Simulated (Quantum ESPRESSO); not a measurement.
# ErRh3C: parallel moments in the primitive cell, part 2 of 2

Aim: the moments that ErRh3C holds when they start parallel.

Quantum ESPRESSO 7.5; PBE with U = 4.8 eV on Er f (atomic projectors); plane waves with SSSP 1.3 efficiency PBE potentials, no spin-orbit coupling.

So far, absolute magnetization (μB): step 2 (start 1: ferro +) 3.03.

### 4. An input with a fault

As a test, an input with a fault in it is run.

pw.in reads:

```
&CONTROL
  calculation = 'scf'
  prefix = 'pwscf'
  outdir = './tmp'
  pseudo_dir = './pseudo'
  disk_io = 'nowf'
/
&SYSTEM
  ibrav = 0
  nat = 5
  ntyp = 3
  ecutwfc = 12
  ecutrho = 400
  nbnd = 51
  occupations = 'smearing'
  smearing = 'fd'
  degauss = 0.00734986
  nspin = 2
  starting_magnetization(1) = 0.1364
  starting_magnetization(2) = 0
  starting_magnetization(3) = 0
/
&ELECTRONS
  conv_thr = 1d-08
  electron_maxstep = 100
  mixing_beta = 0.3
/
ATOMIC_SPECIES
Er    167.2590 Er.paw.z_22.atompaw.wentzcovitch.v1.2.upf
Rh    102.9055 Rh_ONCV_PBE-1.0.oncvpsp.upf
C      12.0110 C.pbe-n-kjpaw_psl.1.0.0.UPF
CELL_PARAMETERS angstrom
   4.1337955500    0.0000000000    0.0000000000
   0.0000000000    4.1337955500    0.0000000000
   0.0000000000    0.0000000000    4.1337955500
ATOMIC_POSITIONS crystal
Er      0.0000000000    0.0000000000    0.0000000000
Rh      0.0000000000    0.5000000000    0.5000000000
Rh      0.5000000000    0.5000000000    0.0000000000
Rh      0.5000000000    0.0000000000    0.5000000000
C       0.5000000000    0.5000000000    0.5000000000
K_POINTS automatic
8 8 8 0 0 0
HUBBARD {atomic}
U Er-4f 4.8000
```

Launch:

```bash
$ OMP_NUM_THREADS=1 mpirun -n 4 pw.x -nk 4 -in pw.in > pw.out
```

Log:

```text
[banner, memory and clock lines left out]
Program PWSCF v.7.5 starts

     file Er.paw.z_22.atompaw.wentzcovitch.v1.2.upf: wavefunction(s)  6S 0P 5D 0D 4F 0F renormalized
     file C.pbe-n-kjpaw_psl.1.0.0.UPF: wavefunction(s)  2S 2P renormalized
     Message from routine setup:
     using ibrav=0 with symmetry is DISCOURAGED, use correct ibrav instead

     bravais-lattice index     =            0
     lattice parameter (alat)  =       7.8117  a.u.
     unit-cell volume          =     476.6983 (a.u.)^3
     number of atoms/cell      =            5
     number of atomic types    =            3
     number of electrons       =        77.00
     number of Kohn-Sham states=           51
     kinetic-energy cutoff     =      12.0000  Ry
     charge density cutoff     =     400.0000  Ry
     scf convergence threshold =      1.0E-08
     mixing beta               =       0.3000
     number of iterations used =            8  plain     mixing
     Exchange-correlation= SLA  PW   PBX  PBC
                           (   1   4   3   4   0   0   0)
     Hubbard projectors: atomic
     Hubbard parameters of DFT+U (Dudarev formulation) in eV:
     U(Er-4f) =  4.8000

     Internal variables: lda_plus_u =T, lda_plus_u_kind = 0

     Internal variables: orbital_resolved =F, hub_pot_fix =F, apply_U = F

     [... lines left out ...]
     PseudoPot. # 1 for Er read from file:
     Er.paw.z_22.atompaw.wentzcovitch.v1.2.upf
     Pseudo is Projector augmented-wave + core cor, Zval = 22.0

     PseudoPot. # 2 for Rh read from file:
     Rh_ONCV_PBE-1.0.oncvpsp.upf
     Pseudo is Norm-conserving, Zval = 17.0

     PseudoPot. # 3 for C  read from file:
     C.pbe-n-kjpaw_psl.1.0.0.UPF
     Pseudo is Projector augmented-wave + core cor, Zval =  4.0

     atomic species   valence    mass     pseudopotential
     Er               22.00   167.25900     Er( 1.00)
     Rh               17.00   102.90550     Rh( 1.00)
     C                 4.00    12.01100     C ( 1.00)

     Starting magnetic structure
     atomic species   magnetization
     Er              0.136
     Rh              0.000
     C               0.000

     48 Sym. Ops., with inversion, found

   Cartesian axes

     site n.     atom                  positions (alat units)
         1        Er     tau(   1) = (   0.0000000   0.0000000   0.0000000  )
         2        Rh     tau(   2) = (   0.0000000   0.5000000   0.5000000  )
         3        Rh     tau(   3) = (   0.5000000   0.5000000   0.0000000  )
         4        Rh     tau(   4) = (   0.5000000   0.0000000   0.5000000  )
         5        C      tau(   5) = (   0.5000000   0.5000000   0.5000000  )

     number of k points=    35  Fermi-Dirac smearing, width (Ry)=  0.0073

     Dense  grid:    64373 G-vectors     FFT dimensions: (  50,  50,  50)

     Smooth grid:     2721 G-vectors     FFT dimensions: (  18,  18,  18)

     Check: negative core charge=   -0.000002
     Generating pointlists ...
     new r_m :   0.2917 (alat units)  2.2785 (a.u.) for type    1
     new r_m :   0.2063 (alat units)  1.6112 (a.u.) for type    2
     new r_m :   0.2063 (alat units)  1.6112 (a.u.) for type    3

     Initial potential from superposition of free atoms

     starting charge      76.9944, renormalised to      77.0000

     STARTING HUBBARD OCCUPATIONS:

     =================== HUBBARD OCCUPATIONS ===================
     ------------------------ ATOM    1 ------------------------
     Tr[ns(  1)] (up, down, total) =   7.00000  4.00000 11.00000
     Atomic magnetic moment for atom   1 =   3.00000
     [... lines left out ...]
     Number of occupied Hubbard levels =   11.0000

     Atomic wfc used for Hubbard projectors are NOT orthogonalized

     Starting wfcs are   66 randomized atomic wfcs
     Checking if some PAW data can be deallocated...

     Self-consistent Calculation

     iteration #  1     ecut=    12.00 Ry     beta= 0.30
     Davidson diagonalization with overlap
     ethr =  1.00E-02,  avg # of iterations =  4.7

     =================== HUBBARD OCCUPATIONS ===================
     ------------------------ ATOM    1 ------------------------
     Tr[ns(  1)] (up, down, total) =   1.32195  1.30466  2.62661
     Atomic magnetic moment for atom   1 =   0.01729
     [... lines left out ...]
     Number of occupied Hubbard levels =    2.6266

     total energy              =   -1525.74374897 Ry
     estimated scf accuracy    <      21.38037215 Ry

     total magnetization       =     0.32 Bohr mag/cell
     absolute magnetization    =     0.48 Bohr mag/cell

     [... further iterations left out ...]

     iteration # 35     ecut=    12.00 Ry     beta= 0.30
     Davidson diagonalization with overlap
     ethr =  1.75E-10,  avg # of iterations =  1.0

     Magnetic moment per site  (integrated on atomic sphere of radius R)
     atom   1 (R=0.292)  charge= 19.9028  magn=  2.4463
     atom   2 (R=0.206)  charge= 12.0667  magn=  0.0632
     atom   3 (R=0.206)  charge= 12.0667  magn=  0.0632
     atom   4 (R=0.206)  charge= 12.0667  magn=  0.0632
     atom   5 (R=0.206)  charge=  3.1788  magn= -0.0138

     End of self-consistent calculation

     =================== HUBBARD OCCUPATIONS ===================
     ------------------------ ATOM    1 ------------------------
     Tr[ns(  1)] (up, down, total) =   1.27330  0.86811  2.14141
     Atomic magnetic moment for atom   1 =   0.40519
     [... lines left out ...]
     Number of occupied Hubbard levels =    2.1414

     [... lines left out ...]
     the Fermi energy is    21.8318 ev

!    total energy              =   -1530.11396024 Ry
     estimated scf accuracy    <          8.6E-09 Ry
     smearing contrib. (-TS)   =      -0.01263624 Ry
     internal energy E=F+TS    =   -1530.10132399 Ry

     The total energy is F=E-TS. E is the sum of the following terms:
     one-electron contribution =    -304.57946077 Ry
     hartree contribution      =     185.99112660 Ry
     xc contribution           =     -98.98499601 Ry
     ewald contribution        =    -816.22484093 Ry
     Hubbard energy            =       0.31784501 Ry
     one-center paw contrib.   =    -496.62099790 Ry

     total magnetization       =     2.86 Bohr mag/cell
     absolute magnetization    =     2.89 Bohr mag/cell

     convergence has been achieved in  35 iterations
```

Run time: 60 s. Hardware: 4 MPI ranks of Intel Xeon 6975P-C (Granite Rapids), shared host; peak memory 0.79 GiB.

The run converged, but its input is faulty, so its numbers are not to be trusted.

The fault in the input: a cutoff far too low.

Side by side:

```
                   quantity  this run  same start on sound input  difference
        largest moment (μB)    2.4463                     2.9837      -0.537
         magnetization (μB)     2.861                      3.001      -0.140
absolute magnetization (μB)     2.891                      3.034      -0.143
```

One result that differs is the largest moment, 2.45 μB against 2.98 μB.

### 5. The states side by side

An order is kept where moments of 0.15 μB or more survive with the typed signs; meshes match where a doubled cell samples the same k points as the first cell.

Orders:

```
               start    final state  typed order kept  energy over the lowest (meV a seeded atom)  largest site moment (μB)  net moment (μB a cell of the first run)  mesh matched  CPU time (s)
             ferro +  ferromagnetic               yes                                           0                     2.984                                    3.001           yes         401.3
no spin polarisation   non-magnetic                 -                                        5768                         0                                        0           yes         182.6
```

### 6. Occupations of the corrected shells in the lowest state

Occupations of the Hubbard shells:

```
block  type  shell  spin  electrons                         occupation numbers
    1    Er     4f    up      7.002  1.000 1.000 1.000 1.000 1.000 1.000 1.000
    1    Er     4f  down       4.06  0.020 0.020 0.020 1.000 1.000 1.000 1.000
```

### 7. Results

```
state found                              : ferromagnetic (from ferro +)
largest site moment                      : 2.98 μB
state without moments (under the same U) : 5768 meV a seeded atom higher
```

Under a U the spinless run pays the Hubbard penalty of a partly filled shell, so its energy overstates what forming the moments gains. No opposed start was run, so this says nothing of the order that the crystal takes. Open 4f shells have many stationary orbital fillings, so the state need not be the lowest, and spin-only moments miss the orbital part. Energies are free energies at an electronic temperature of 1160 K, which lowers moments and differences where the moments are itinerant. In another run degenerate orbitals of a corrected shell are partly filled, so under the U its energy may be too high.

[Logs and program files are shortened in this print: banners, set-up blocks, solver, clock and traceback lines can be left out without a mark of their own.]

[Logs are printed without paths, hosts, clocks, repeated set-up lines and the standing remarks that a program may print on its own settings, such as how far it seeks lower states.]

[Hosts, paths, dates, database ids (printed as entryN), source tags and the programs' standing remarks are cut or masked in the printed files.]

[Where a cell is said to come from a database of computed structures, the database is the Materials Project.]
